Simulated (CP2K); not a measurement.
CP2K 2026.2, DFT, PBE, Gaussian and plane waves, DZVP-MOLOPT bases, GTH-PBE potentials: HgTe, atoms displaced (from the phase in space group 63, mp-1507), 4 atoms. Basis and mesh were picked for this test and aren't claimed converged.

* **cell**: 4.58, 4.58, 5.80 Å; 90, 90, 98.4°
* **distance to the nearest atom**: 2.97 to 2.99 Å
* **task**: scf
* **basis**: Te=DZVP-MOLOPT-SR-GTH-q6 Hg=DZVP-MOLOPT-SR-GTH-q12
* **GLOBAL/RUN_TYPE**: ENERGY_FORCE
* **GLOBAL/PRINT_LEVEL**: LOW
* **QS/METHOD**: GPW
* **QS/EPS_DEFAULT**: 1e-12
* **MGRID/CUTOFF**: 400 Ry
* **MGRID/REL_CUTOFF**: 50 Ry
* **SCF/SCF_GUESS**: ATOMIC
* **SCF/EPS_SCF**: 1e-06
* **SCF/MAX_SCF**: 150
* **SCF/DIAGONALIZATION/ALGORITHM**: STANDARD
* **SCF/ADDED_MOS**: 6
* **SCF/SMEAR/METHOD**: FERMI_DIRAC
* **SCF/SMEAR/ELECTRONIC_TEMPERATURE**: [K] 300
* **KPOINTS/SCHEME**: MONKHORST-PACK 4 4 4
* **KPOINTS/GAMMA_CENTERED**: T
* **GLOBAL/PREFERRED_DIAG_LIBRARY**: ELPA (default)
* **MGRID/NGRIDS**: 4 (default)
* **basis functions**: 76

Settings of this run: SCF/MIXING/METHOD = KERKER_MIXING, SCF/MIXING/ALPHA = 0.4, SCF/MIXING/NBUFFER = 8, SCF/MIXING/NMIXING = 2, SCF/MIXING/BETA = 0.5, SCF/MIXING/NSKIP = 0; 2 ranks.

```tsv
step	method	convergence	change of energy (Ha)
1	NoMix/Diag.	0.84950388	-9.88E+01
2	Kerker/Diag.	0.09529342	-4.92E-01
3	Kerker/Diag.	0.02039213	5.40E-01
4	Kerker/Diag.	0.00500038	1.24E-01
5	Kerker/Diag.	0.00144413	3.74E-02
6	Kerker/Diag.	0.00088174	1.39E-02
7	Kerker/Diag.	0.00060598	6.26E-03
8	Kerker/Diag.	0.00039190	3.25E-03
9	Kerker/Diag.	0.00024870	1.84E-03
10	Kerker/Diag.	0.00015652	1.09E-03
11	Kerker/Diag.	0.00009859	6.68E-04
12	Kerker/Diag.	0.00006233	4.14E-04
13	Kerker/Diag.	0.00003950	2.60E-04
14	Kerker/Diag.	0.00002508	1.64E-04
15	Kerker/Diag.	0.00001595	1.04E-04
16	Kerker/Diag.	0.00001016	6.62E-05
17	Kerker/Diag.	0.00000648	4.22E-05
18	Kerker/Diag.	0.00000414	2.69E-05
19	Kerker/Diag.	0.00000265	1.72E-05
20	Kerker/Diag.	0.00000170	1.10E-05
21	Kerker/Diag.	0.00000109	7.06E-06
22	Kerker/Diag.	0.00000070	4.53E-06
```

It converged after 22 SCF steps.

Problem. Which change of one setting makes this cycle converge in far fewer steps?

Solution. Several could match; the one computed here: SCF/MIXING/METHOD = PULAY_MIXING (10 SCF steps) or SCF/MIXING/METHOD = BROYDEN_MIXING (12 SCF steps), all else kept. The first change moves the result by: energy under 0.001 meV/atom, forces (largest component) 0.0011 meV/Å. Counts are of single runs.
